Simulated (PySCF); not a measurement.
Gas-phase reaction: Cu + F ⇌ CuF

Energies from PySCF (xtb for GFN2), thermal terms from the rigid-rotor harmonic-oscillator model, ideal gas at 1 bar. Table values come from the NASA 1993 polynomials. † marks an energy on the PBE0/def2-TZVP geometry and frequencies; other levels use their own. MP2 and CCSD(T) freeze the core. Open shells (unrestricted): Cu (multiplicity 2), F (multiplicity 2, electronic degeneracy 6); the rest are closed-shell singlets. GFN2 has no spin-polarisation term. Spin-orbit splitting is ignored; it lowers the true energy and changes the entropy of F. B3LYP is the form with VWN-RPA correlation. Cu: all electrons, no relativistic terms. For this reaction the table lies outside the span of B3LYP, CCSD(T), M06-2X, MP2, PBE0, r2SCAN, ωB97M-V, ωB97X-V in their largest bases here; which side is off was not settled. MP2 isn't extrapolated to the basis-set limit; its ΔH°(298 K) is -396.1 kJ in def2-SVP and -422.6 kJ in def2-TZVPP. CCSD(T) isn't extrapolated to the basis-set limit; its ΔH°(298 K) is -365.2 kJ in def2-SVP and -385.9 kJ in def2-TZVPP. The harmonic model lacks anharmonicity and excited electronic states, which grow with temperature; levels with a mode under 35 cm⁻¹ are left out. The table's entry may be an old estimate for CuF (not checked at source). Warning, large T1 diagnostic: CuF (CCSD(T)/def2-TZVPP†).

```json
[
 {"level": "table", "ΔH°(298 K), kJ": "-429.5", "minus table": "-", "ΔG°(1400 K), kJ": "-283.8"},
 {"level": "B3LYP/def2-TZVP†", "ΔH°(298 K), kJ": "-376.0", "minus table": "53.5", "ΔG°(1400 K), kJ": "-229.4"},
 {"level": "CCSD(T)/def2-TZVPP†", "ΔH°(298 K), kJ": "-385.9", "minus table": "43.6", "ΔG°(1400 K), kJ": "-239.3"},
 {"level": "GFN2-xTB", "ΔH°(298 K), kJ": "-686.3", "minus table": "-256.8", "ΔG°(1400 K), kJ": "-540.6"},
 {"level": "MP2/def2-TZVPP†", "ΔH°(298 K), kJ": "-422.6", "minus table": "6.9", "ΔG°(1400 K), kJ": "-276.0"},
 {"level": "PBE/def2-TZVP†", "ΔH°(298 K), kJ": "-408.4", "minus table": "21.1", "ΔG°(1400 K), kJ": "-261.8"},
 {"level": "PBE0/def2-SVP†", "ΔH°(298 K), kJ": "-384.4", "minus table": "45.1", "ΔG°(1400 K), kJ": "-237.9"},
 {"level": "PBE0/def2-TZVP", "ΔH°(298 K), kJ": "-371.4", "minus table": "58.1", "ΔG°(1400 K), kJ": "-224.9"},
 {"level": "r2SCAN/def2-TZVP†", "ΔH°(298 K), kJ": "-395.3", "minus table": "34.2", "ΔG°(1400 K), kJ": "-248.8"},
 {"level": "LDA/def2-TZVP†", "ΔH°(298 K), kJ": "-485.1", "minus table": "-55.6", "ΔG°(1400 K), kJ": "-338.5"},
 {"level": "ωB97X-V/def2-TZVP†", "ΔH°(298 K), kJ": "-400.6", "minus table": "28.9", "ΔG°(1400 K), kJ": "-254.0"}
]
```
